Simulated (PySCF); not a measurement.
Gas-phase reaction: 2 CH3SiH3 + C4H8 (cis-2-butene) = 2 (CH3)3SiH

Method: PySCF energies plus ideal-gas RRHO corrections (1 bar). S°(298 K) at PBE0/def2-TZVP differs from the NASA 1993 table for C4H8 (cis-2-butene) (-6 J/mol/K); whether the harmonic model or the table's entry is off was not settled. † marks an energy on the PBE0/def2-TZVP geometry and frequencies; other levels use their own. MP2 freezes the core. 6-31G* has spherical d functions here. All species are closed-shell singlets. MP2 isn't extrapolated to the basis-set limit; its ΔH°(298 K) is -213.7 kJ in def2-SVP and -250.3 kJ in def2-TZVPP. The harmonic model lacks anharmonicity and excited electronic states, which grow with temperature; levels with a mode under 35 cm⁻¹ are left out. Internal rotation in CH3SiH3, C4H8 (cis-2-butene), (CH3)3SiH is treated as a harmonic vibration of one conformer, which makes the entropy rough.

```
level              ΔE electronic, kJ  ΔH°(298 K), kJ  ΔS°(298 K), J/K  ΔG°(1400 K), kJ
-----------------  -----------------  --------------  ---------------  ---------------
BLYP/def2-TZVP†                 -211            -191             -144               -8
HF/6-31G*                       -211            -192             -146               -7
MP2/def2-SVP†                   -234            -214             -144              -31
PBE/def2-SVP                    -230            -209             -141              -30
PBE0/def2-TZVP                  -260            -240             -144              -57
r2SCAN/def2-TZVP†               -268            -248             -144              -65
```
ΔH° is lowest at r2SCAN/def2-TZVP† and highest at BLYP/def2-TZVP†. No reference value is set beside these.
